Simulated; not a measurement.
Input and output of a self-consistent single point for CdS (P3m1, 4 atoms in the cell) (unnamed code).

Computed with PBEsol, default PAW files made with PBE (plane waves; the unnamed code).

The change in words: lattice scaled by 0.98; kpoints.mp_grid.grid: 7 7 4 → 4 4 2. Reference geometry:
```yaml
crystal:
  lattice:
    - [2.07621, -3.59610, 0.00000]
    - [2.07621, 3.59610, 0.00000]
    - [0.00000, 0.00000, 6.74016]
  atoms:
    - { symbol: Cd, position: [0.66667, 0.33333, 0.50742] }
    - { symbol: Cd, position: [0.33333, 0.66667, 0.00000] }
    - { symbol: S, position: [0.66667, 0.33333, 0.87700] }
    - { symbol: S, position: [0.33333, 0.66667, 0.37700] }
```

Reference input (self-consistent single point, DFT, PBEsol, plane waves, default PAW files made with PBE): basis.ecutwfc = 420 eV; kpoints.mp_grid.grid = 7 7 4; hamiltonian.xc = pbesol; hamiltonian.pseudopotentials = {kind: paw} (the program's default PAW files); scf.occupations.method = fermi_dirac; scf.occupations.width = 0.02 eV. This run's input differs from it in these lines:

Input for the unnamed code:
```diff
@@ -2,10 +2,10 @@
   lattice:
-    - [2.07621000, -3.59610100, 0.00000000]
-    - [2.07621000, 3.59610100, 0.00000000]
-    - [0.00000000, 0.00000000, 6.74016000]
+    - [2.03468600, -3.52417900, 0.00000000]
+    - [2.03468600, 3.52417900, 0.00000000]
+    - [0.00000000, 0.00000000, 6.60535700]
   atoms:
-    - { symbol: Cd, position_ang: [2.07621000, -1.19870273, 3.42007851] }
-    - { symbol: Cd, position_ang: [2.07621000, 1.19870273, 0.00000000] }
-    - { symbol: S, position_ang: [2.07621000, -1.19870273, 5.91112032] }
-    - { symbol: S, position_ang: [2.07621000, 1.19870273, 2.54104032] }
+    - { symbol: Cd, position_ang: [2.03468600, -1.17472868, 3.35167704] }
+    - { symbol: Cd, position_ang: [2.03468600, 1.17472868, 0.00000000] }
+    - { symbol: S, position_ang: [2.03468600, -1.17472868, 5.79289809] }
+    - { symbol: S, position_ang: [2.03468600, 1.17472868, 2.49021959] }
 basis:
@@ -13,3 +13,3 @@
 kpoints:
-  mp_grid: { grid: [7, 7, 4] }
+  mp_grid: { grid: [4, 4, 2] }
 hamiltonian:
```

Output, abridged:

```
SCF iter   1: F=—  HF=-18140.376544 eV  |F-HF|=—  |Δ(HF+E_count)|=         —  Δρ=4.91e-3  dr2=2.80e-2  ethr=1.77e-3  ⟨swp⟩=6.4  Hψ=1060  notcnv=0
all-band conjugate gradients solve this SCF's bands
preconditioner: auto → Resta (q_TF=auto, 2.469 Å⁻¹)
SCF iter   2: F=—  HF=-18140.370044 eV  |F-HF|=—  |Δ(HF+E_count)|=   6.50e-3  Δρ=1.87e-3  dr2=4.93e-3  ethr=5.38e-5  ⟨swp⟩=3.0  Hψ=497  notcnv=0  defer=14
   [... lines left out ...]
SCF iter   4: F=—  HF=-18140.368809 eV  |F-HF|=—  |Δ(HF+E_count)|=   3.18e-5  Δρ=1.86e-4  dr2=4.37e-5  ethr=3.89e-7  ⟨swp⟩=2.4  Hψ=384  notcnv=0  defer=14
SCF iter   5: F=—  HF=-18140.368824 eV  |F-HF|=—  |Δ(HF+E_count)|=   1.48e-5  Δρ=4.18e-5  dr2=2.22e-6  ethr=8.41e-8  ⟨swp⟩=2.6  Hψ=410  notcnv=0  defer=14
SCF iter   6: F=—  HF=-18140.368828 eV  |F-HF|=—  |Δ(HF+E_count)|=   4.26e-6  Δρ=1.09e-5  dr2=1.52e-7  ethr=4.27e-9  ⟨swp⟩=2.0  Hψ=386  notcnv=0  defer=14
SCF iter   7: F=-18140.368829 eV  HF=-18140.368829 eV  |F-HF|=2.10e-8  |Δ(HF+E_count)|=   3.94e-7  Δρ=2.64e-6  dr2=9.74e-9  ethr=1.92e-10  ⟨swp⟩=8.2  Hψ=1113  notcnv=0
SCF 1 converged in 7 iterations: F = -18140.368829 eV  dr2 = 9.74e-9
Free energy (F): -18140.368829 eV
Internal energy: -18140.368829 eV  (E = F + TS)
E sigma→0 (E₀):  -18140.368829 eV
Fermi energy:    8.087836 eV
--- Forces (eV/Å), atoms counted from 1 ---
  atom   1  Cd    -0.00000000    -0.00000000    -0.38271572
  atom   2  Cd     0.00000000     0.00000000     0.09864348
  atom   3  S      0.00000000    -0.00000000     0.23872249
  atom   4  S     -0.00000000     0.00000000     0.04536283
--- Stress (GPa, compression-positive) ---
        2.582082       0.000000      -0.000000
        0.000000       2.582082       0.000000
       -0.000000       0.000000       3.703877
  P = ⅓ Tr σ = 2.9560 GPa (29.560 kbar)
  The stress holds the Pulay correction. Without it, at fixed plane waves, as pw.x and ABINIT print it: P = 2.9317 GPa
```

The run converged in 7 iterations. Against the reference run the free energy rises by 17.2 meV/atom, the pressure goes from -1.04 to 2.96 GPa, the largest force goes from 0.339 to 0.383 eV/Å and the gap on the mesh goes from 1.042 to 1.171 eV.

The starting cell has typed, rounded lattice constants, without a prior relaxation at this level. Its lattice was rescaled by up to half a per cent. One atom was moved a little off its site on purpose. For this run, on top of that: lattice scaled by 0.98. The unnamed code's pressure includes its estimate of the finite-basis (Pulay) stress.
